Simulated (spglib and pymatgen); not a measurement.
```cif
data_O2Pr2S
_chemical_formula_sum 'Pr2 S1 O2'
_space_group_name_H-M_alt 'P-3m1'
_space_group_IT_number 164
_space_group_name_Hall '-P 3 2"'
_cell_length_a 4.00789
_cell_length_b 4.00789
_cell_length_c 6.87975
_cell_angle_alpha 90.000
_cell_angle_beta 90.000
_cell_angle_gamma 120.000
loop_
_atom_site_label
_atom_site_type_symbol
_atom_site_symmetry_multiplicity
_atom_site_Wyckoff_symbol
_atom_site_fract_x
_atom_site_fract_y
_atom_site_fract_z
_atom_site_occupancy
Pr1 Pr 2 d 0.33333 0.66667 0.28020 1
S1 S 1 a 0.00000 0.00000 0.00000 1
O1 O 2 d 0.66667 0.33333 0.37067 1
```

### Question
Describe the stacking of atomic layers parallel to (110) and the surface mesh of an ideal cut.

### Answer
Surface mesh 6.880 Å × 6.942 Å, angle 90.0°, area 47.76 Å². The stacking repeats (up to a lateral shift) every 2.004 Å. Layers (atoms within 0.1 Å grouped), per mesh:

```csv
layer,height (Å),atoms,gap to next (Å)
1,0.00,S O2 Pr2,2.00
```

Structure: Materials Project mp-3236, relaxed with DFT. Worked out with spglib and pymatgen to 0.01 Å.
